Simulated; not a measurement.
SnTe structure problem

This cell was written in a non-standard basis with a shifted origin.

```xyz
8
Lattice="2.6201 1.6236 8.4462 7.1508 -2.6545 -1.7080 7.5908 0.5145 -4.7909" Properties=species:S:1:pos:R:3 pbc="T T T"
Sn    13.2085    -0.1673     2.3018
Sn    11.8360    -1.4291    -1.4835
Sn     9.3506    -0.8746     5.1351
Sn     8.1031    -1.2363     0.4742
Te     5.8491     0.3809    -2.5329
Te     9.4245    -0.9464    -3.3869
Te     6.9391    -0.3919     3.2316
Te     3.3637     0.9354     4.0856
```

Task: Reduce this cell to its standard setting and name the space group.

Result: Tetragonal, point group 4/mmm, Pearson symbol tP4; the primitive cell holds 4 atoms. Sites, in one of the equivalent choices of origin:

Space group P4/nmm, origin choice 1 (No. 129); a = b = 5.5271 Å, c = 4.4430 Å, α = β = γ = 90.00°

```tsv
atom	site	symmetry	x	y	z
Sn	2c	4mm	0.5000	0.0000	0.3210
Te	2a	-4m2	0.0000	0.0000	0.0000
```

Relaxed structure: PBE, not spin-polarised, no dispersion term. The cell is a decorated prototype, which may or may not be a known phase. By spglib and pymatgen, symprec 0.01 Å.
